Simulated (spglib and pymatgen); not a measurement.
Ba2DyTaO6: a form to analyse

This cell was written in a non-standard basis with a shifted origin.

```
Ba2DyTaO6
1.0
    2.02006    -4.68667    -9.11788
   -2.87349     4.25959     3.16112
    5.10114    -0.02779    -6.83850
Ba Dy O Ta
2 1 6 1
Direct
  0.45449   0.20810   0.04599
  0.45449   0.20810   0.54599
  0.95449   0.20810   0.79599
  0.95449   0.20810   0.53191
  0.95449   0.73626   0.06007
  0.95449   0.67994   0.53191
  0.42633   0.67994   0.06007
  0.95449   0.20810   0.06007
  0.48265   0.73626   0.53191
  0.95449   0.20810   0.29599
```

Q: Reduce this cell to its standard setting and name the space group.

A: Cubic, point group m-3m, Pearson symbol cF40; the primitive cell holds 10 atoms. Sites, in one of the equivalent choices of origin:

Space group Fm-3m (No. 225); a = 8.532 Å, b = 8.532 Å, c = 8.532 Å, α = 90.00°, β = 90.00°, γ = 90.00°

```
atom  site  symmetry       x       y       z
----  ----  --------  ------  ------  ------
Ba      8c      -43m  0.2500  0.2500  0.2500
Dy      4b      m-3m  0.5000  0.5000  0.5000
Ta      4a      m-3m  0.0000  0.0000  0.0000
O      24e      4m.m  0.0000  0.0000  0.2359
```

The structure is the DFT-relaxed one (GGA, GGA+U or r2SCAN) of Materials Project entry mp-1206435. Worked out with spglib and pymatgen to 0.01 Å.
